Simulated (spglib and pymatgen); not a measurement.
Total pair distribution g(r) of the ideal crystal, all pairs weighted alike, broadened by a Gaussian of σ = 0.08 Å:

```
r (Å) | g(r)
      3.0 |  0.00
      3.1 |  0.17
      3.2 | ######## 2.91
      3.3 | ############################## 10.40
      3.4 | ###################### 7.80
      3.5 | #### 1.23
      3.6 |  0.04
      3.7 |  0.00
      3.8 |  0.00
      3.9 |  0.00
      4.0 |  0.00
      4.1 |  0.00
      4.2 |  0.00
      4.3 |  0.00
      4.4 |  0.00
      4.5 |  0.08
      4.6 | ### 1.01
      4.7 | ######## 2.76
      4.8 | ##### 1.58
      4.9 | # 0.19
      5.0 |  0.00
      5.1 |  0.00
      5.2 |  0.00
      5.3 |  0.00
      5.4 |  0.00
      5.5 |  0.02
      5.6 | ## 0.69
      5.7 | ############## 4.83
      5.8 | ##################### 7.13
      5.9 | ###### 2.21
      6.0 |  0.14
```

Task: To which candidate does the pair distribution belong?
A) Dy2Tl, P6₃/mmc (No. 194), a = b = 5.3700 Å, c = 6.6806 Å, α = β = 90.00°, γ = 120.00°
B) DyTl3, Pm-3m (No. 221), a = b = c = 4.7170 Å, α = β = γ = 90.00°
C) Dy3Tl5, Cmcm (No. 63), a = 10.3158 Å, b = 7.9917 Å, c = 10.5727 Å, α = β = γ = 90.00°
D) Dy5Tl3, I4/mcm (No. 140), a = b = 8.0487 Å, c = 14.4591 Å, α = β = γ = 90.00°

Result: B, DyTl3, Pm-3m (No. 221), a = b = c = 4.7170 Å, α = β = γ = 90.00°

Other candidates: Dy5Tl3, DFT-relaxed, Materials Project mp-1189395; Dy3Tl5, DFT-relaxed, Materials Project mp-1189763; Dy2Tl, DFT-relaxed, Materials Project mp-30625.

Structure: Materials Project mp-2415, relaxed with DFT. Worked out with spglib and pymatgen to 0.01 Å.
